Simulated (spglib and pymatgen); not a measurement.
**Ca(GaAs)₂ in R-3m**

```cif
data_As6Ca3Ga6
_chemical_formula_sum 'Ca3 Ga6 As6'
_space_group_name_H-M_alt 'R-3m :H'
_space_group_IT_number 166
_space_group_name_Hall '-R 3 2"'
_cell_length_a 3.98935
_cell_length_b 3.98935
_cell_length_c 24.99382
_cell_angle_alpha 90.000
_cell_angle_beta 90.000
_cell_angle_gamma 120.000
loop_
_atom_site_label
_atom_site_type_symbol
_atom_site_symmetry_multiplicity
_atom_site_Wyckoff_symbol
_atom_site_fract_x
_atom_site_fract_y
_atom_site_fract_z
_atom_site_occupancy
Ca1 Ca 3 a 0.00000 0.00000 0.00000 1
Ga1 Ga 6 c 0.00000 0.00000 0.45131 1
As1 As 6 c 0.00000 0.00000 0.25628 1
```

Q: Do the factor-group analysis of the Γ-point phonons.

A: Point group -3m, 5 atoms in the primitive cell, 15 modes. Γ = 2A1g + 2Eg + 3A2u + 3Eu. Acoustic: A2u + Eu. IR active: 2A2u + 2Eu. Raman active: 2A1g + 2Eg. Silent: none. (Labels as in phonopy's character tables, standard setting.)

Structure: Materials Project mp-1070099, relaxed with DFT. By spglib and pymatgen, symprec 0.01 Å.
